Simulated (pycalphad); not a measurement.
CALPHAD calculation (pycalphad, COST 507 light-alloy database (1999)), 1 atm. These are 1990s assessments: newer ones move some temperatures and phases.

**Al-1.29Zn-2.06Sn (at.%): equilibrium cooling sequence**

```json
[
 {"T (°C)": "643.1", "phases above": "liquid", "phases below": "fcc + liquid"},
 {"T (°C)": "220.6", "phases above": "fcc + liquid", "phases below": "bct (Sn) + fcc + liquid"},
 {"T (°C)": "220.2", "phases above": "bct (Sn) + fcc + liquid", "phases below": "bct (Sn) + fcc"}
]
```

Changes were sought between steps of 40 K, so a narrower field can be missed.
